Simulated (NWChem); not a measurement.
```json
[
 {"": "A", "SMILES": "F[Si](F)(Cl)[SeH]", "formula": "SiHSeClF2", "geometry optimised at": "PBE0/def2-SVP"},
 {"": "B", "SMILES": "[InH3]", "formula": "InH3", "geometry optimised at": "PBE-D3(BJ)/def2-SVP"},
 {"": "C", "SMILES": "[Bi]([SiH3])([F])[F]", "formula": "SiBiH3F2", "geometry optimised at": "PBE0/def2-SVP"},
 {"": "D", "SMILES": "[OH][Au]<-[C-]#[O+]", "formula": "CHAuO2", "geometry optimised at": "PBE-D3(BJ)/def2-SVP"}
]
```

Task: Rank by static isotropic polarisability, lowest first, as NWChem gives it at PBE/def2-SVPD; def2 core potentials past Kr. Flexible species stand in one conformer each, which need not be the lowest.

Result: B (43.7 bohr³), D (55.1 bohr³), A (67.2 bohr³), C (80.9 bohr³)
